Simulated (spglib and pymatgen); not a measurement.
**YAlGe in Cmcm**

```cif
data_Al4Ge4Y4
_chemical_formula_sum 'Y4 Al4 Ge4'
_space_group_name_H-M_alt 'Cmcm'
_space_group_IT_number 63
_space_group_name_Hall '-C 2c 2'
_cell_length_a 4.03338
_cell_length_b 10.46917
_cell_length_c 5.75335
_cell_angle_alpha 90.000
_cell_angle_beta 90.000
_cell_angle_gamma 90.000
loop_
_atom_site_label
_atom_site_type_symbol
_atom_site_symmetry_multiplicity
_atom_site_Wyckoff_symbol
_atom_site_fract_x
_atom_site_fract_y
_atom_site_fract_z
_atom_site_occupancy
Y1 Y 4 c 0.00000 0.69054 0.25000 1
Al1 Al 4 a 0.00000 0.00000 0.00000 1
Ge1 Ge 4 c 0.00000 0.39551 0.25000 1
```

**Question.** Describe the stacking of atomic layers parallel to (100) and the surface mesh of an ideal cut.

**Answer.** Surface mesh 5.753 Å × 10.469 Å, angle 90.0°, area 60.23 Å². The stacking repeats (up to a lateral shift) every 2.017 Å. Layers (atoms within 0.1 Å grouped), per mesh:

| layer | height (Å) | atoms | gap to next (Å) |
|---|---|---|---|
| 1 | 0.00 | Al2 Ge2 Y2 | 2.02 |

The structure is the DFT-relaxed one (GGA, GGA+U or r2SCAN) of Materials Project entry mp-29736. By spglib and pymatgen, symprec 0.01 Å.
